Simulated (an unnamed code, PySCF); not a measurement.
The pair A = AsH3 (SMILES [AsH3]) (first 4 atoms), B = C2H3F (SMILES C=CF); geometry from B3LYP-D3(BJ)/def2-TZVP.
(charge 0, multiplicity 1):
```xyz
10

As    -0.642     0.417    -0.165
H      0.421    -0.647    -0.401
H      0.401     1.516    -0.009
H     -0.797     0.687    -1.659
C     -0.679     0.827     3.790
C      0.615     0.599     3.697
F      1.161    -0.004     2.619
H     -1.363     0.544     3.003
H     -1.066     1.313     4.674
H      1.366     0.853     4.433
```

Cores are frozen in the correlated methods. Filled d and f shells under p-block atoms count as core. Rows in 6-31G* carry no dispersion term and start afresh at each structure (6-31G* with six Cartesian d functions); the Pople sets are all-electron and without relativity.

The values were computed with the unnamed code with Gaussian orbitals; PySCF for 6-31G* rows. Values without a source in brackets are computed.

Total energies (hartree), monomers frozen at their geometry in the pair:

```csv
structure,PBE/def2-TZVPPD,B3LYP/6-31G*,MP2/aug-cc-pVDZ
AB,-2415.0205143,-2415.2408059,-2413.4218278
A in the pair's basis,-2237.3180506,-2237.4190435,-2236.0322390
B in the pair's basis,-177.7017017,-177.8221465,-177.3876962
A,-2237.3178680,-2237.4189792,-2236.0313935
B,-177.7016615,-177.8195091,-177.3871399
```

Task: Work out the interaction energy without and with the counterpoise correction, and the superposition error, for each level.

Result: 
E(AB) − E(A) − E(B), times 627.509 kcal/mol, with the monomers in their own basis and then in the pair's basis:
- PBE/def2-TZVPPD: -0.62 uncorrected, -0.48 corrected; the monomers gain 0.14 kcal/mol from borrowed functions
- B3LYP/6-31G*: -1.45 uncorrected, 0.24 corrected; the monomers gain 1.70 kcal/mol from borrowed functions
- MP2/aug-cc-pVDZ: -2.07 uncorrected, -1.19 corrected; the monomers gain 0.88 kcal/mol from borrowed functions
